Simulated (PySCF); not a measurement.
Gas-phase reaction: 6 HBNH + 3 BCl2NH2 = 2 B3N3Cl3H3 + 3 H2BNH2

Method: PySCF energies plus ideal-gas RRHO corrections (1 bar). † marks an energy on the PBE0/def2-TZVP geometry and frequencies; other levels use their own. All species are closed-shell singlets. HBNH, BCl2NH2, H2BNH2: computed as isolated molecules; such fragments, hydroxides, amides, oligomers or adducts are transient or little studied in the gas.

PBE0/def2-SVP† gives ΔH°(298 K) = -1461 kJ.

### Question
What do M06-2X/def2-TZVP†, LDA/def2-TZVP†, PBE0/def2-TZVP give?

### Answer
M06-2X/def2-TZVP†: -1356 kJ; LDA/def2-TZVP†: -1504 kJ; PBE0/def2-TZVP: -1380 kJ. For scale, ΔH°(298 K) is -1461 kJ at this level, -1333 kJ at ωB97M-V/def2-TZVP†, and runs from -1504 to -1068 kJ over the 18 levels computed.
